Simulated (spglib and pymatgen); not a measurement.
# LuSnPd: one structure

A powder of LuSnPd is hexagonal.

Simulated powder pattern, Cu Kα, λ = 1.54184 Å (kinematic, ideal powder, no thermal factors, no anomalous dispersion; the 18 strongest lines at most, above 1 %, up to 2θ = 90°):

```csv
2θ (°),I/Imax (%)
27.44,5.9
33.43,100
36.25,73
36.57,39
41.68,39
43.78,17
47.50,21
50.62,14
54.45,5.6
56.41,15
61.39,17
65.01,20
67.38,28
71.94,9.7
77.54,11
77.73,6.6
79.29,8.4
80.93,7.0
```

Task: Assign Miller indices and find the cell.

Result: Centring P, a = 7.507 Å, b = 7.507 Å, c = 3.829 Å, α = 90.00°, β = 90.00°, γ = 120.00°. Lines: 27.44° (2 0 -2 0), 33.43° (1 1 -2 1), 36.25° (2 0 -2 1), 36.57° (2 1 -3 0), 41.68° (3 0 -3 0), 43.78° (2 1 -3 1), 47.50° (0002), 50.62° (3 1 -4 0), 54.45° (2 2 -4 1), 56.41° (3 1 -4 1), 61.39° (2 1 -3 2), 65.01° (3 0 -3 2), 67.38° (3 2 -5 1), 71.94° (3 1 -4 2), 77.54° (5 0 -5 1), 77.73° (4 2 -6 0), 79.29° (1 1 -2 3), 80.93° (2 0 -2 3). The structure behind the pattern has space group P-62m (No. 189); the lines alone need not fix it.

Structure: Materials Project mp-1080768, relaxed with DFT. By spglib and pymatgen, symprec 0.01 Å.
